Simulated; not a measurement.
Band structure of NaLiICl (P1, 4 atoms in the cell).

```
NaLiICl
1.0
    4.09164     0.00000     0.00000
    0.00000     4.09164     0.00000
    0.00000     0.00000     6.21534
Na Li I Cl
1 1 1 1
Cartesian
  2.01857   1.96417   3.17724
  0.00721   0.07540  -0.02307
  2.03265   1.96160  -0.03235
  0.03321   0.09047   3.09351
```

Level of theory: LDA (PW92), PAW files made with PBE (plane waves).

Settings: basis.ecutwfc = 420 eV; kpoints.mp_grid.grid = 4 4 3; hamiltonian.xc = lda; hamiltonian.pseudopotentials = {kind: paw} (the program's default PAW files); scf.occupations.method = fermi_dirac; scf.occupations.width = 0.01 eV; kpoints.band_path.npoints = 8.

The starting cell comes from a database of computed structures (which also holds hypothetical and non-ambient phases and stackings), without a prior relaxation at this level. Its atoms were displaced at random from the sites of space group no. 123. Spin-orbit coupling is off.

Question: Predict the gap along the standard path and the places of the band edges.

Answer: The gap along the path is 3.88 eV, from X to Γ; the smallest direct gap on it is 4.15 eV.

Levels in eV from the top of the valence band on the path, bands 15 to 21:
```tsv
point	15	16	17	18	19	20	21
Γ	-1.10	-0.29	-0.28	-0.27	3.88	5.29	6.19
X	-1.54	-1.04	-0.93	0.00	5.75	6.32	6.96
M	-1.40	-1.40	-1.25	-0.73	4.61	5.82	6.12
Z	-0.98	-0.96	-0.47	-0.44	5.49	5.93	6.56
R	-0.92	-0.81	-0.56	0.00	4.63	5.35	6.77
A	-1.82	-1.79	-1.25	-0.90	5.41	6.87	7.02
```

Keys are those of the program.
